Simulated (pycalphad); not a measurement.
An equivalent pycalphad script:

```python
from pycalphad import Database, equilibrium, calculate, variables as v
import numpy as np
db = Database('COST507.tdb')
comps = ['TI', 'AL', 'VA']
phases = ['AL11TI5', 'AL2TI', 'AL3M_D022', 'ALM_D019', 'ALTI', 'BCC_A2', 'FCC_A1', 'HCP_A3', 'LIQUID']
eq = equilibrium(db, comps, phases, {v.X('AL'): 0.3795, v.T: np.arange(2600, 499, -40), v.P: 101325, v.N: 1}, output=['HM', 'SM'])
```

CALPHAD calculation (pycalphad, COST 507 light-alloy database (1999)), 1 atm. The database dates from 1999; later assessments differ in places, in temperatures and in the compounds included. Phase fractions are per mole of atoms. Kinetics are ignored, which matters at the lower temperatures.

Results at three of the temperatures:

```
T = 1920.00 K, P = 101325 Pa, N = 1 mol of atoms
G = -138180 J/mol, H = 37411 J/mol, S = 91.45 J/(mol K)  (SER reference)
chemical potentials (J/mol): Ti -130810, Al -150230
phase             fraction      x(Ti)      x(Al)
LIQUID              0.7718     0.6121     0.3879
BCC_A2              0.2282     0.6491     0.3509
```

```
T = 1640.00 K, P = 101325 Pa, N = 1 mol of atoms
G = -114856 J/mol, H = 13467 J/mol, S = 78.25 J/(mol K)  (SER reference)
chemical potentials (J/mol): Ti -107650, Al -126638
phase             fraction      x(Ti)      x(Al)
HCP_A3              0.9983     0.6205     0.3795
BCC_A2              0.0017     0.6362     0.3638
```

```
T = 1480.00 K, P = 101325 Pa, N = 1 mol of atoms
G = -102629 J/mol, H = 7698 J/mol, S = 74.55 J/(mol K)  (SER reference)
chemical potentials (J/mol): Ti -94922, Al -115231
phase             fraction      x(Ti)      x(Al)
HCP_A3              1.0000     0.6205     0.3795
```

Changes of the phase set, refined by bisection:

```
T (K)        phases above       phases below
------  -----------------  -----------------
1926.7             LIQUID    BCC_A2 + LIQUID
1886.4    BCC_A2 + LIQUID             BCC_A2
1665.8             BCC_A2    BCC_A2 + HCP_A3
1640.0    BCC_A2 + HCP_A3             HCP_A3
1428.6             HCP_A3  ALM_D019 + HCP_A3
1419.1  ALM_D019 + HCP_A3           ALM_D019
1199.7           ALM_D019    ALM_D019 + ALTI
```

Database names, with the compositions (at.%) that they take in these runs: ALM_D019: Ti 62-68 Al 32-38; ALTI: Ti 50 Al 49. BCC_A2 is bcc; HCP_A3 is hcp.
